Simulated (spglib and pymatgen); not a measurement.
Simulated powder pattern, Fe Kα, λ = 1.93735 Å (kinematic, ideal powder, no thermal factors, no anomalous dispersion; the 14 strongest lines at most, above 1 %, up to 2θ = 90°):

```
2θ (°)  I/Imax (%)
------  ----------
17.81          3.4
36.07           31
36.64          100
42.40           39
46.33          3.6
55.75          5.5
61.13           30
61.90           34
73.07           12
73.78           26
74.13           15
77.90          8.2
79.67          3.2
87.72          4.8
```

Which structure gives this pattern?
(A) LaOF, P4/nmm, origin choice 1 (No. 129), a = b = 4.0692 Å, c = 5.8139 Å, α = β = γ = 90.00°
(B) YOF, P4/nmm, origin choice 1 (No. 129), a = b = 3.8323 Å, c = 5.4467 Å, α = β = γ = 90.00°
(C) WOF4, I4 (No. 79), a = b = 6.5263 Å, c = 3.9451 Å, α = β = γ = 90.00°
(D) HoOF, R-3m, hexagonal axes (No. 166), a = b = 3.7672 Å, c = 18.7726 Å, α = β = 90.00°, γ = 120.00°

D, HoOF, R-3m, hexagonal axes (No. 166), a = b = 3.7672 Å, c = 18.7726 Å, α = β = 90.00°, γ = 120.00°

Other candidates: WOF4, DFT-relaxed, Materials Project mp-752955; LaOF, DFT-relaxed, Materials Project mp-7100; YOF, DFT-relaxed, Materials Project mp-10219.

Coordinates from mp-1072114 of the Materials Project (computed, not measured). (spglib and pymatgen; tolerance 0.01 Å.)
